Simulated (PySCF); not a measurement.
Gas-phase reaction: 4 (CH3)3N + 2 H → 4 (CH3)2NH + C4H10 (n-butane)

Method: PySCF energies plus ideal-gas RRHO corrections (1 bar). † marks an energy on the PBE0/def2-TZVP geometry and frequencies; other levels use their own. MP2 freezes the core. Open shells (unrestricted): H (multiplicity 2); the rest are closed-shell singlets. MP2 isn't extrapolated to the basis-set limit.

PBE/def2-SVP gives ΔH°(298 K) = -488 kJ.

Task: What do BLYP/def2-TZVP†, ωB97M-V/def2-TZVP†, MP2/def2-SVP† give?

Result: BLYP/def2-TZVP†: -540 kJ; ωB97M-V/def2-TZVP†: -519 kJ; MP2/def2-SVP†: -466 kJ. For scale, ΔH°(298 K) is -488 kJ at this level, -519 kJ at ωB97M-V/def2-TZVP†, and runs from -545 to -423 kJ over the 18 levels computed († marks an energy on the PBE0/def2-TZVP geometry).
